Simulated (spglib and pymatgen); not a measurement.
```yaml
crystal:
  lattice:
    - [4.69565, 0.00000, 0.00000]
    - [-2.34782, 4.06655, 0.00000]
    - [0.00000, 0.00000, 7.68493]
  atoms:
    - { symbol: Nd, position: [0.00000, 0.00000, 0.00000] }
    - { symbol: Nd, position: [0.00000, 0.00000, 0.50000] }
    - { symbol: Zn, position: [0.66667, 0.33333, 0.25000] }
    - { symbol: Zn, position: [0.33333, 0.66667, 0.75000] }
    - { symbol: In, position: [0.66667, 0.33333, 0.75000] }
    - { symbol: In, position: [0.33333, 0.66667, 0.25000] }
```

### Question
Compute the reciprocal basis b1, b2, b3 (a_i·b_j = 2π δ_ij).

### Answer
rows in 1/Å:
```
1.3381  0.7725  0.0000
0.0000  1.5451  0.0000
0.0000  0.0000  0.8176
```

Zone volume 1.690 Å⁻³.

### Question
Reduce the Γ-centred 11×11×6 Monkhorst–Pack mesh by symmetry and time reversal: how many points are left?

### Answer
64 of 726.

Coordinates from mp-1018822 of the Materials Project (computed, not measured). Analysis: spglib and pymatgen, 0.01 Å.
